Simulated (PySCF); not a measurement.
Gas-phase reaction: 3 HSiNH₂ + 2 N₂ + 5 NH₃ ⇌ 3 Si(NH₂)₄

Computed with PySCF (xtb for GFN2) and rigid-rotor harmonic-oscillator thermochemistry at 1 bar. † marks an energy on the PBE0/def2-TZVP geometry and frequencies; other levels use their own. 6-31G* has spherical d functions here. All species are closed-shell singlets. B3LYP is the form with VWN-RPA correlation. HSiNH₂, Si(NH₂)₄: computed as isolated molecules; such fragments, hydroxides, amides, oligomers or adducts are transient or little studied in the gas. The harmonic model lacks anharmonicity and excited electronic states, which grow with temperature; levels with a mode under 35 cm⁻¹ are left out. Internal rotation in HSiNH₂, Si(NH₂)₄ is treated as a harmonic vibration of one conformer, which makes the entropy rough.

```json
[
 {"level": "B3LYP/def2-TZVP†", "ΔE electronic, kJ": "-1171", "ΔH°(298 K), kJ": "-1105", "ΔS°(298 K), J/K": "-1073", "ΔG°(1800 K), kJ": "678"},
 {"level": "GFN2-xTB", "ΔE electronic, kJ": "-1522", "ΔH°(298 K), kJ": "-1453", "ΔS°(298 K), J/K": "-1033", "ΔG°(1800 K), kJ": "265"},
 {"level": "HF/6-31G*", "ΔE electronic, kJ": "-1052", "ΔH°(298 K), kJ": "-989", "ΔS°(298 K), J/K": "-1088", "ΔG°(1800 K), kJ": "825"},
 {"level": "HF/def2-TZVP†", "ΔE electronic, kJ": "-1151", "ΔH°(298 K), kJ": "-1084", "ΔS°(298 K), J/K": "-1073", "ΔG°(1800 K), kJ": "699"},
 {"level": "M06-2X/def2-TZVP†", "ΔE electronic, kJ": "-1352", "ΔH°(298 K), kJ": "-1285", "ΔS°(298 K), J/K": "-1073", "ΔG°(1800 K), kJ": "497"},
 {"level": "PBE/def2-SVP", "ΔE electronic, kJ": "-1148", "ΔH°(298 K), kJ": "-1084", "ΔS°(298 K), J/K": "-1060", "ΔG°(1800 K), kJ": "668"},
 {"level": "PBE/def2-TZVP†", "ΔE electronic, kJ": "-1208", "ΔH°(298 K), kJ": "-1141", "ΔS°(298 K), J/K": "-1073", "ΔG°(1800 K), kJ": "641"},
 {"level": "PBE0/def2-TZVP", "ΔE electronic, kJ": "-1310", "ΔH°(298 K), kJ": "-1244", "ΔS°(298 K), J/K": "-1073", "ΔG°(1800 K), kJ": "539"}
]
```
ΔH° is lowest at GFN2-xTB and highest at HF/6-31G*. No reference value is set beside these.
